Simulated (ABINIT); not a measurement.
ABINIT 10.0.3, DFT, PBE, plane waves, JTH v2.0 PBE PAW: diamond-structure Si, atoms displaced (Si32), 32 atoms. Basis and mesh were picked for this test and aren't claimed converged.

```json
{
 "cell": "10.86, 10.86, 5.43 Å; 90, 90, 90°",
 "distance_to_the_nearest_atom": "2.25 to 2.37 Å",
 "task": "scf",
 "ecut": "15 Ha",
 "pawecutdg": "30 Ha",
 "nband": "80",
 "k mesh (ngkpt)": "1×1×1",
 "shiftk": "0×0×0",
 "nstep": "100",
 "tolvrs": "1e-09",
 "occopt": "1",
 "diemac": "12",
 "prtwf": "0",
 "prtden": "0",
 "paral_kgb": "1",
 "ranks over k-points and spins (np_spkpt)": "1",
 "nline": "4 (default)",
 "iscf": "17 (default)",
 "npulayit": "7 (default)",
 "diemix": "0.7 (default)",
 "dielng": "1.07748 (default)",
 "kptopt": "1 (default)",
 "k-points after symmetry": "1",
 "bands": "80",
 "symmetry_operations": "1"
}
```

Machine A. It runs on a single node (Intel Xeon 6 (Granite Rapids), 96 cores on 1 socket, 2 hardware threads a core, 3 L3 cache groups, 3 NUMA nodes).

Machine B. Machine: one whole node, AMD EPYC (Zen 5), 96 cores on 1 socket, no SMT, 12 L3 cache groups.

Each time is the median wall time of two to five repeats, run one at a time on the otherwise empty machine; start-up is included. Unless noted, each process is bound to its own block of adjacent cores. Build: conda-forge: MPICH, OpenBLAS, FFTW3, no OpenMP, no ScaLAPACK. Other compilers and libraries give other times. Scratch files lie in a memory file system.

Base settings, kept where nothing else is said: npband = 4, npfft = 3, bandpp = 1, wfoptalg = 14. On machine A:

```tsv
run	wall time on A
12 ranks	8.1 s
96 ranks, npband = 8, npfft = 12	3.9 s
8 ranks, npband = 8, npfft = 1, bandpp = 10, wfoptalg = 114	9.9 s
4 ranks, npfft = 1, bandpp = 20, wfoptalg = 114	13 s
32 ranks, npband = 8, npfft = 4	6.2 s
16 ranks, npband = 8, npfft = 2	8.4 s
64 ranks, npband = 8, npfft = 8	4.6 s
24 ranks, npband = 8	6.6 s
```

Question: What do these runs take on the other node, and does the best choice change?

Answer: 
| run | A | B | B over A |
|---|---|---|---|
| 12 ranks | 8.1 s | 7.3 s | 0.89 |
| 96 ranks, npband = 8, npfft = 12 | 3.9 s | 5.5 s | 1.4 |
| 8 ranks, npband = 8, npfft = 1, bandpp = 10, wfoptalg = 114 | 9.9 s | 9.3 s | 0.94 |
| 4 ranks, npfft = 1, bandpp = 20, wfoptalg = 114 | 13 s | 10 s | 0.80 |
| 32 ranks, npband = 8, npfft = 4 | 6.2 s | 5.1 s | 0.82 |
| 16 ranks, npband = 8, npfft = 2 | 8.4 s | 7.6 s | 0.91 |
| 64 ranks, npband = 8, npfft = 8 | 4.6 s | 4.8 s | 1.0 |
| 24 ranks, npband = 8 | 6.6 s | 5.7 s | 0.86 |

B takes 0.80 to 1.4 times the time of A. The shortest run is 96 ranks, npband = 8, npfft = 12 on A and 64 ranks, npband = 8, npfft = 8 on B.
